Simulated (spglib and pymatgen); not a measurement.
Given:

```yaml
crystal:
  lattice:
    - [2.94391, 1.69967, 14.38021]
    - [-2.94391, 1.69967, 14.38021]
    - [0.00000, -3.39934, 14.38021]
  atoms:
    - { symbol: Na, position: [0.91644, 0.91644, 0.91644] }
    - { symbol: Na, position: [0.08356, 0.08356, 0.08356] }
    - { symbol: Na, position: [0.58309, 0.58309, 0.58309] }
    - { symbol: Na, position: [0.41691, 0.41691, 0.41691] }
    - { symbol: Nb, position: [0.33315, 0.33315, 0.33315] }
    - { symbol: Nb, position: [0.66685, 0.66685, 0.66685] }
    - { symbol: Nb, position: [0.00000, 0.00000, 0.00000] }
    - { symbol: Nb, position: [0.83346, 0.16653, 0.50000] }
    - { symbol: Nb, position: [0.50000, 0.83347, 0.16653] }
    - { symbol: Nb, position: [0.16653, 0.50000, 0.83347] }
    - { symbol: S, position: [0.96444, 0.62997, 0.29764] }
    - { symbol: S, position: [0.29764, 0.96444, 0.62997] }
    - { symbol: S, position: [0.62997, 0.29764, 0.96444] }
    - { symbol: S, position: [0.70236, 0.37003, 0.03556] }
    - { symbol: S, position: [0.37003, 0.03556, 0.70236] }
    - { symbol: S, position: [0.03556, 0.70236, 0.37003] }
    - { symbol: S, position: [0.87008, 0.53516, 0.20253] }
    - { symbol: S, position: [0.20253, 0.87008, 0.53516] }
    - { symbol: S, position: [0.53516, 0.20253, 0.87008] }
    - { symbol: S, position: [0.79747, 0.46484, 0.12992] }
    - { symbol: S, position: [0.46484, 0.12992, 0.79747] }
    - { symbol: S, position: [0.12992, 0.79747, 0.46484] }
```

Question: What is the symmetry of this crystal? Give space group, standard cell and sites.

Answer: Trigonal, point group 32, Pearson symbol hR22; the primitive cell holds 22 atoms. Sites, in one of the equivalent choices of origin:

Space group R32, hexagonal axes (No. 155); a = 5.8878 Å, b = 5.8878 Å, c = 43.1406 Å, α = 90.00°, β = 90.00°, γ = 120.00°

```json
[
 {"atom": "Na", "site": "6c", "symmetry": "3.", "x": "0.0000", "y": "0.0000", "z": "0.0836"},
 {"atom": "Na", "site": "6c", "symmetry": "3.", "x": "0.0000", "y": "0.0000", "z": "0.4169"},
 {"atom": "Nb", "site": "6c", "symmetry": "3.", "x": "0.0000", "y": "0.0000", "z": "0.3331"},
 {"atom": "Nb", "site": "3a", "symmetry": "32", "x": "0.0000", "y": "0.0000", "z": "0.0000"},
 {"atom": "Nb", "site": "9e", "symmetry": ".2", "x": "0.6665", "y": "0.6665", "z": "0.5000"},
 {"atom": "S", "site": "18f", "symmetry": "1", "x": "0.6664", "y": "0.0004", "z": "0.0360"},
 {"atom": "S", "site": "18f", "symmetry": "1", "x": "0.3341", "y": "0.3333", "z": "0.1307"}
]
```

The structure is the DFT-relaxed one (GGA, GGA+U or r2SCAN) of Materials Project entry mp-1221460. Worked out with spglib and pymatgen to 0.01 Å.
